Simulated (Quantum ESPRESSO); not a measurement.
```
CELL_PARAMETERS angstrom
      0.00000     4.66902     4.66902
      4.66902     0.00000     4.66902
      4.66902     4.66902     0.00000
ATOMIC_POSITIONS crystal
  K  0.75000 0.75000 0.75000
  K  0.25000 0.25000 0.25000
  Rb 0.50000 0.50000 0.50000
  Sc 0.00000 0.00000 0.00000
  F  0.78250 0.21750 0.21750
  F  0.21750 0.78250 0.78250
  F  0.21750 0.78250 0.21750
  F  0.78250 0.21750 0.78250
  F  0.21750 0.21750 0.78250
  F  0.78250 0.78250 0.21750
```
The cell comes from the Materials Project (a computed structure). It is K2RbScF6 in Fm-3m; whether this form has been observed was not checked. Stability against distortions was not tested. The run has no spin polarisation.

A lattice sum over point charges, one formal value an element (K +1, Rb +1, Sc +3, F -1), with no Sternheimer factor, costs far less than a self-consistent run. Taken along the main axis of each site's self-consistent tensor, it gives:

| site | V along that axis, point charges (a.u.) |
|---|---|
| F (atoms 5, 6, 7, 8, 9, 10) | 0.090 |

Task: How do the values of PBE PAW (JTH datasets; density from pw.x of a modified build of Quantum ESPRESSO, gradients reconstructed from it by a script) compare?

Result: 
```csv
site,"Vzz, PAW (a.u.)",PAW over point charges
F,0.114,1.3
```
  Cores are frozen. Against all-electron runs on small test molecules, this scheme's |Vzz| missed by −6 to +4 % (−29 % in KF) on F.
